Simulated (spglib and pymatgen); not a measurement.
Space group Pnma (No. 62); a = 7.6359 Å, b = 7.0161 Å, c = 5.7726 Å, α = β = γ = 90.00°

| atom | site | symmetry | x | y | z |
|---|---|---|---|---|---|
| Ce | 4c | .m. | 0.0380 | 0.2500 | 0.3461 |
| Ga | 4c | .m. | 0.1187 | 0.7500 | 0.1560 |
| Pd | 8d | 1 | 0.1771 | 0.0519 | 0.9131 |

Q: Describe the stacking of atomic layers parallel to (001) and the surface mesh of an ideal cut.

A: Surface mesh 7.016 Å × 7.636 Å, angle 90.0°, area 53.57 Å². The stacking repeats (up to a lateral shift) every 5.773 Å. Layers (atoms within 0.1 Å grouped), per mesh:

| layer | height (Å) | atoms | gap to next (Å) |
|---|---|---|---|
| 1 | 0.01 | Ga Ce | 0.39 |
| 2 | 0.40 | Pd2 | 1.00 |
| 3 | 1.40 | Pd2 | 0.39 |
| 4 | 1.79 | Ce Ga | 1.10 |
| 5 | 2.89 | Ga Ce | 0.39 |
| 6 | 3.28 | Pd2 | 1.00 |
| 7 | 4.29 | Pd2 | 0.39 |
| 8 | 4.68 | Ce Ga | 1.10 |

Coordinates from mp-639863 of the Materials Project (computed, not measured). (spglib and pymatgen; tolerance 0.01 Å.)
